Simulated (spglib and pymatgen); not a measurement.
A powder of YbCuBi is hexagonal.

Simulated powder pattern, Ag Kα, λ = 0.560885 Å (kinematic, ideal powder, no thermal factors, no anomalous dispersion; the 18 strongest lines at most, above 1 %, up to 2θ = 30°):

```
2θ (°)  I/Imax (%)
------  ----------
9.06            39
11.66          100
13.90           76
15.04           26
16.62          8.8
16.97          8.1
18.18           32
20.53           11
21.73          8.7
22.00           24
22.75           11
22.96           32
24.19           16
24.88           13
26.76          6.6
26.84          6.3
28.01           10
29.70          9.6
```

**Question.** Assign Miller indices and find the cell.

**Answer.** Centring P, a = b = 4.636 Å, c = 7.603 Å, α = β = 90.00°, γ = 120.00°. Lines: 9.06° (1 0 -1 1), 11.66° (1 0 -1 2), 13.90° (1 1 -2 0), 15.04° (1 0 -1 3), 16.62° (2 0 -2 1), 16.97° (0004), 18.18° (2 0 -2 2), 20.53° (2 0 -2 3), 21.73° (2 1 -3 1), 22.00° (1 1 -2 4), 22.75° (1 0 -1 5), 22.96° (2 1 -3 2), 24.19° (3 0 -3 0), 24.88° (2 1 -3 3), 26.76° (2 0 -2 5), 26.84° (1 0 -1 6), 28.01° (2 2 -4 0), 29.70° (3 0 -3 4). The structure behind the pattern has space group P6₃mc (No. 186); the lines alone need not fix it.

Coordinates from mp-22953 of the Materials Project (computed, not measured). (spglib and pymatgen; tolerance 0.01 Å.)
